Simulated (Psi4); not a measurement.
CCl2F2, charge -1, doublet, at the geometry of the source list (a state made from the parent by changing its charge; the spin is typed, not shown lowest) (a gas-phase anion, which may not be bound at this level). Base run: Psi4 1.11 with B3LYP/6-31G.

Geometry (Å):
```xyz
5

F     -0.0637    -0.9259    -1.0221
C     -0.0073    -0.0800     0.0041
F     -0.0946    -0.8135     1.1114
Cl    -1.3730     1.0408    -0.0747
Cl     1.5387     0.7786    -0.0187
```
Charge -1, spin multiplicity 2.
Orbitals are unrestricted.
All else is at Psi4's defaults (density fitting, Cartesian functions).
Base energy -1157.99441 Eh.

The base run was repeated with changes; each row names its change, and settings that it needs were set with it.

| change | ΔE vs base (µEh) | SCF cycles | grid points | basis functions |
|---|---|---|---|---|
| base | 0.0 | 8 | 105032 | 53 |
| scf_type = direct | -65.1 | 12 | 105032 | 53 |
| puream = false | 0.0 | 8 | 105032 | 53 |
| scf_type = dfdirj+link | -121 | 8 | 105032 | 53 |
| e_convergence = 1e-8 | 0.0 | 9 | 105032 | 53 |
| puream = true | -84.5 | 8 | 105032 | 53 |
| dft_spherical_points = 590 | 11.5 | 8 | 205225 | 53 |
| dft_spherical_points = 974 | 12.4 | 8 | 338560 | 53 |
| scf_type = mem_df | 0.0 | 8 | 105032 | 53 |
| guess = sapgau | 0.0 | 9 | 105032 | 53 |
| e_convergence = 1e-4 | 0.0 | 8 | 105032 | 53 |
| level_shift = 0.3 | 0.0 | 8 | 105032 | 53 |
| dft_radial_scheme = multiexp | 8.7 | 8 | 112252 | 53 |

Open shells are given as the SCF converged; they aren't shown to be the lowest states, and a large step between rows can be another state.

A gas-phase anion may not be bound at this level; its values then depend on the basis.
